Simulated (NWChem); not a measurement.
```csv
,SMILES,formula,geometry optimised at
A,[SiH3][Cd][F],CdSiH3F,PBE0/def2-SVP
B,[Cd]([Cl])[SeH],CdHSeCl,PBE0/def2-SVP
C,C#CBF,C2H2BF,PBE0/def2-SVP
D,[NH2][Ti]([NH2])=[S],TiN2H4S,PBE-D3(BJ)/def2-SVP
```

Q: Rank by static isotropic polarisability, lowest first, as NWChem gives it at B3LYP/def2-SVPD; def2 core potentials past Kr. Flexible species stand in one conformer each, which need not be the lowest.

A: C (37.4 bohr³), A (63.0 bohr³), B (77.9 bohr³), D (80.9 bohr³)
